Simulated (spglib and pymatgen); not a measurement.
```
K2SnCl6
1.0
    7.10260     0.00000     0.00000
    0.00000     7.17932     0.00000
   -7.04602     0.00000    10.02864
K Sn Cl
4 2 12
Direct
  0.73849   0.45215   0.74917
  0.26151   0.54785   0.25083
  0.26151   0.95215   0.75083
  0.73849   0.04785   0.24917
  0.00000   0.50000   0.50000
  0.00000   0.00000   0.00000
  0.77478   0.72326   0.97375
  0.22522   0.27674   0.02625
  0.22522   0.22326   0.52625
  0.77478   0.77674   0.47375
  0.69245   0.20006   0.96867
  0.30755   0.79994   0.03133
  0.30755   0.70006   0.53133
  0.69245   0.29994   0.46867
  0.81688   0.00358   0.75946
  0.18312   0.99642   0.24054
  0.18312   0.50358   0.74054
  0.81688   0.49642   0.25946
```

Question: What is the symmetry of this crystal? Give space group, standard cell and sites.

Answer: Monoclinic, point group 2/m, Pearson symbol mP18; the primitive cell holds 18 atoms. Sites, in one of the equivalent choices of origin:

Space group P2₁/c (No. 14); a = 7.103 Å, b = 7.179 Å, c = 12.256 Å, α = γ = 90.00°, β = 125.09°

```tsv
atom	site	symmetry	x	y	z
K	4e	1	0.7385	0.0479	0.2492
Sn	2a	-1	0.0000	0.0000	0.0000
Cl	4e	1	0.2252	0.2767	0.0262
Cl	4e	1	0.3075	0.7999	0.0313
Cl	4e	1	0.1831	0.9964	0.2405
```

Coordinates from mp-571453 of the Materials Project (computed, not measured). (spglib and pymatgen; tolerance 0.01 Å.)
